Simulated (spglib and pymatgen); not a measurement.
# HfMnGe in P-62m

Space group P-62m (No. 189); a = 6.7438 Å, b = 6.7438 Å, c = 3.7691 Å, α = 90.00°, β = 90.00°, γ = 120.00°

| atom | site | symmetry | x | y | z |
|---|---|---|---|---|---|
| Hf | 3g | m2m | 0.5874 | 0.5874 | 0.5000 |
| Mn | 3f | m2m | 0.2479 | 0.2479 | 0.0000 |
| Ge | 2c | -6.. | 0.3333 | 0.6667 | 0.0000 |
| Ge | 1b | -62m | 0.0000 | 0.0000 | 0.5000 |

Task: How many optical modes are there at Γ, of which symmetry, and which show in IR and Raman spectra?

Result: Point group -6m2, 9 atoms in the primitive cell, 27 modes. Γ = 2A1' + 2A2' + 7E' + A1'' + 4A2'' + 2E''. Acoustic: E' + A2''. IR active: 6E' + 3A2''. Raman active: 2A1' + 6E' + 2E''. Silent: 2A2' + A1''. (Labels as in phonopy's character tables, standard setting.)

Task: State what symmetry allows for the dielectric, piezoelectric and elastic tensors.

Result: 
- Point group: -6m2
- Centre of inversion: no
- Chiral (Sohncke) group: no
- Spontaneous polarisation: forbidden
- Dielectric tensor: 2 independent; non-zero ε11, ε22, ε33
- Piezoelectric tensor: 1 independent; non-zero d11, d12, d26
- Elastic tensor: 5 independent; non-zero C11, C12, C13, C22, C23, C33, C44, C55, C66

(Cartesian frame: a along x, b in the xy plane; Voigt indices.)

The structure is the DFT-relaxed one (GGA, GGA+U or r2SCAN) of Materials Project entry mp-1080769. By spglib and pymatgen, symprec 0.01 Å.
